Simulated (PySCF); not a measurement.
Cartesian coordinates (Å):
```xyz
5

Zn     0.0028     0.0585     0.0682
F      1.5641    -0.5816     0.4639
N     -1.6129     0.6239    -0.5017
H     -1.6844     1.6308    -0.6522
H     -2.3927     0.3699     0.1059
```
Charge 0, spin multiplicity 1.

Problem. What charge on the central atom (Mulliken), dipole moment, total energy, LUMO and HOMO does TPSSh-D3(BJ)/def2-TZVP // r2SCAN-D4/def2-SVP (PySCF) give?

Solution. 
The charge on the central atom (Mulliken) comes out as 0.64 e, the dipole moment is 2.66 D and the total energy comes out as -1935.2918 Ha. The LUMO is -1.31 eV and the HOMO is -6.71 eV.
